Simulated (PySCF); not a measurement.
Gas-phase reaction: 2 BI₃ + 6 F = 3 I₂ + 2 BF₃

Computed with PySCF and rigid-rotor harmonic-oscillator thermochemistry at 1 bar. † marks an energy on the PBE0/def2-TZVP geometry and frequencies; other levels use their own. Open shells (unrestricted): F (multiplicity 2); the rest are closed-shell singlets. Spin-orbit splitting is ignored; it lowers the true energy and changes the entropy of F. I: scalar-relativistic def2 core potential, no spin-orbit coupling.

HF/def2-TZVP† gives ΔH°(298 K) = -1933 kJ.

Task: What do PBE/def2-SVP, PBE0/def2-TZVP, LDA/def2-TZVP† give?

Result: PBE/def2-SVP: -2696 kJ; PBE0/def2-TZVP: -2524 kJ; LDA/def2-TZVP†: -3034 kJ. For scale, ΔH°(298 K) is -1933 kJ at this level, -2581 kJ at ωB97M-V/def2-TZVP†, and runs from -3034 to -1933 kJ over the 18 levels computed.
